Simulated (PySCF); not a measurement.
Gas-phase reaction: Si(NH2)4 + N2 + 5 SiH2 → 6 H2SiNH

Method: PySCF energies (xtb for GFN2) plus ideal-gas RRHO corrections (1 bar). † marks an energy on the PBE0/def2-TZVP geometry and frequencies; other levels use their own. All species are closed-shell singlets. Si(NH2)4, H2SiNH: computed as isolated molecules; such fragments, hydroxides, amides, oligomers or adducts are transient or little studied in the gas.

PBE0/def2-TZVP gives ΔH°(298 K) = 8 kJ.

**Question.** What do GFN2-xTB, PBE0/def2-SVP†, PBE/def2-SVP give?

**Answer.** GFN2-xTB: -939 kJ; PBE0/def2-SVP†: 61 kJ; PBE/def2-SVP: -34 kJ. For scale, ΔH°(298 K) is 8 kJ at this level, 68 kJ at ωB97M-V/def2-TZVP†, and runs from -939 to 339 kJ over the 18 levels computed († marks an energy on the PBE0/def2-TZVP geometry).
